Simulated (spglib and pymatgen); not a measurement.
## Tb$_{5}$Ge$_{3}$C structure problem

```yaml
crystal:
  lattice:
    - [8.54582, 0.00000, 0.00000]
    - [-4.27291, 7.40090, 0.00000]
    - [0.00000, 0.00000, 6.49645]
  atoms:
    - { symbol: Tb, position: [0.33333, 0.66667, 0.50000] }
    - { symbol: Tb, position: [0.66667, 0.33333, 0.50000] }
    - { symbol: Tb, position: [0.66667, 0.33333, 0.00000] }
    - { symbol: Tb, position: [0.33333, 0.66667, 0.00000] }
    - { symbol: Tb, position: [0.77754, 0.00000, 0.25000] }
    - { symbol: Tb, position: [0.22246, 0.00000, 0.75000] }
    - { symbol: Tb, position: [0.77754, 0.77754, 0.75000] }
    - { symbol: Tb, position: [0.22246, 0.22246, 0.25000] }
    - { symbol: Tb, position: [0.00000, 0.77754, 0.25000] }
    - { symbol: Tb, position: [0.00000, 0.22246, 0.75000] }
    - { symbol: Ge, position: [0.40827, 0.00000, 0.25000] }
    - { symbol: Ge, position: [0.59173, 0.00000, 0.75000] }
    - { symbol: Ge, position: [0.40827, 0.40827, 0.75000] }
    - { symbol: Ge, position: [0.59173, 0.59173, 0.25000] }
    - { symbol: Ge, position: [0.00000, 0.40827, 0.25000] }
    - { symbol: Ge, position: [0.00000, 0.59173, 0.75000] }
    - { symbol: C, position: [0.00000, 0.00000, 0.50000] }
    - { symbol: C, position: [0.00000, 0.00000, 0.00000] }
```

Problem. Compute the reciprocal basis b1, b2, b3 (a_i·b_j = 2π δ_ij).

Solution. rows in 1/Å:
```
0.7352  0.4245  0.0000
0.0000  0.8490  0.0000
0.0000  0.0000  0.9672
```

Zone volume 0.6037 Å⁻³.

Problem. Reduce the Γ-centred 5×5×5 Monkhorst–Pack mesh by symmetry and time reversal: how many points are left?

Solution. 15 of 125.

Problem. Which high-symmetry points and path would a band plot use?

Solution. One answer among several that fit: the path of Hinuma et al. (seekpath, lattice type hP2): Γ–M, M–K, K–Γ, Γ–A, A–L, L–H, H–A, L–M, H–K.

```
point      k1      k2      k3
-----  ------  ------  ------
Γ      0.0000  0.0000  0.0000
M      0.5000  0.0000  0.0000
K      0.3333  0.3333  0.0000
A      0.0000  0.0000  0.5000
L      0.5000  0.0000  0.5000
H      0.3333  0.3333  0.5000
```

Coordinates from mp-1105792 of the Materials Project (computed, not measured). By spglib and pymatgen, symprec 0.01 Å.
